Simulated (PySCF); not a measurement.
Gas-phase reaction: C₄H₈ (isobutene) + 4 C₃H₈ ⇌ 4 C₄H₁₀ (isobutane)

Computed with PySCF (xtb for GFN2) and rigid-rotor harmonic-oscillator thermochemistry at 1 bar. Table values come from the NASA 1993 polynomials. † marks an energy on the PBE0/def2-TZVP geometry and frequencies; other levels use their own. MP2 and CCSD(T) freeze the core. All species are closed-shell singlets. B3LYP is the form with VWN-RPA correlation. MP2 isn't extrapolated to the basis-set limit; its ΔH°(298 K) is -120.3 kJ in def2-SVP and -113.3 kJ in def2-TZVPP. CCSD(T) isn't extrapolated to the basis-set limit. The harmonic model lacks anharmonicity and excited electronic states, which grow with temperature; levels with a mode under 35 cm⁻¹ are left out. Internal rotation in C₄H₈ (isobutene), C₃H₈, C₄H₁₀ (isobutane) is treated as a harmonic vibration of one conformer, which makes the entropy rough.

```csv
level,"ΔH°(298 K), kJ",minus table,"ΔG°(800 K), kJ"
table,-104.1,-,46.2
B3LYP/def2-TZVP†,-57.2,46.9,93.7
BLYP/def2-TZVP†,-38.0,66.1,112.9
CCSD(T)/def2-SVP†,-107.8,-3.7,43.0
GFN2-xTB,-130.0,-25.9,22.6
M06-2X/def2-TZVP†,-98.5,5.6,52.4
MP2/def2-TZVPP†,-113.3,-9.2,37.6
PBE0/def2-SVP†,-103.6,0.5,47.3
PBE0/def2-TZVP,-91.2,12.9,59.7
r2SCAN/def2-TZVP†,-94.0,10.1,56.8
```
